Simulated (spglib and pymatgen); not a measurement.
Space group Pnma (No. 62); a = 7.5594 Å, b = 5.8278 Å, c = 10.2839 Å, α = 90.00°, β = 90.00°, γ = 90.00°

```json
[
 {"atom": "Ba", "site": "4c", "symmetry": ".m.", "x": "0.0081", "y": "0.7500", "z": "0.3064"},
 {"atom": "Ba", "site": "4c", "symmetry": ".m.", "x": "0.1602", "y": "0.2500", "z": "0.0851"},
 {"atom": "Si", "site": "4c", "symmetry": ".m.", "x": "0.2284", "y": "0.2500", "z": "0.4199"},
 {"atom": "O", "site": "8d", "symmetry": "1", "x": "0.3065", "y": "0.0199", "z": "0.3491"},
 {"atom": "O", "site": "4c", "symmetry": ".m.", "x": "0.1927", "y": "0.7500", "z": "0.0696"},
 {"atom": "O", "site": "4c", "symmetry": ".m.", "x": "0.0127", "y": "0.2500", "z": "0.4162"}
]
```

Task: Which lines does a powder of this crystal give with Cu Kα radiation (λ = 1.54184 Å)?

Result: Simulated powder pattern, Cu Kα, λ = 1.54184 Å (kinematic, ideal powder, no thermal factors, no anomalous dispersion; the 30 strongest lines at most, above 1 %, up to 2θ = 90°):

```tsv
2θ (°)	I/Imax (%)	hkl
21.10	26	(111)
25.10	13	(201)
25.94	90	(112)
28.14	24	(210)
28.59	24	(103)
29.33	37	(202)
29.48	98	(211)
30.25	100	(013)
30.68	81	(020)
33.19	13	(212)
35.35	21	(203)
36.72	42	(301)
36.93	13	(104)
37.42	26	(122)
40.04	18	(221)
40.15	16	(114)
42.43	24	(123)
42.96	33	(222)
44.63	13	(303)
45.72	20	(105)
47.49	21	(223)
48.58	26	(321)
51.61	18	(411)
51.74	13	(132)
53.28	40	(314)
53.80	16	(231)
54.28	18	(033)
56.07	22	(125)
63.89	13	(040)
71.46	21	(334)+(143)
```

Coordinates from mp-17612 of the Materials Project (computed, not measured). Analysis: spglib and pymatgen, 0.01 Å.
